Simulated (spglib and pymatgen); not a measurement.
Simulated powder pattern, Co Kα, λ = 1.79026 Å (kinematic, ideal powder, no thermal factors, no anomalous dispersion; the 14 strongest lines at most, above 1 %, up to 2θ = 90°):

| 2θ (°) | I/Imax (%) |
|---|---|
| 37.57 | 25 |
| 41.46 | 38 |
| 44.12 | 60 |
| 45.78 | 100 |
| 46.12 | 85 |
| 46.76 | 29 |
| 49.46 | 34 |
| 50.67 | 27 |
| 54.13 | 25 |
| 54.51 | 31 |
| 54.56 | 37 |
| 55.03 | 21 |
| 78.68 | 19 |
| 86.37 | 22 |

**Question.** Which structure gives this pattern?
A) Cu3Sn, Fm-3m (No. 225), a = b = c = 6.1661 Å, α = β = γ = 90.00°
B) GdCu6, Pnma (No. 62), a = 8.0266 Å, b = 5.0577 Å, c = 9.9830 Å, α = β = γ = 90.00°
C) Gd2S3, Pnma (No. 62), a = 7.3917 Å, b = 3.9380 Å, c = 15.2939 Å, α = β = γ = 90.00°
D) Gd2Zn17, R-3m, hexagonal axes (No. 166), a = b = 8.8935 Å, c = 12.9872 Å, α = β = 90.00°, γ = 120.00°

**Answer.** B, GdCu6, Pnma (No. 62), a = 8.0266 Å, b = 5.0577 Å, c = 9.9830 Å, α = β = γ = 90.00°

Other candidates: Cu3Sn, DFT-relaxed, Materials Project mp-838; Gd2S3, DFT-relaxed, Materials Project mp-669509; Gd2Zn17, DFT-relaxed, Materials Project mp-542437.

The structure is the DFT-relaxed one (GGA, GGA+U or r2SCAN) of Materials Project entry mp-1194708. Analysis: spglib and pymatgen, 0.01 Å.
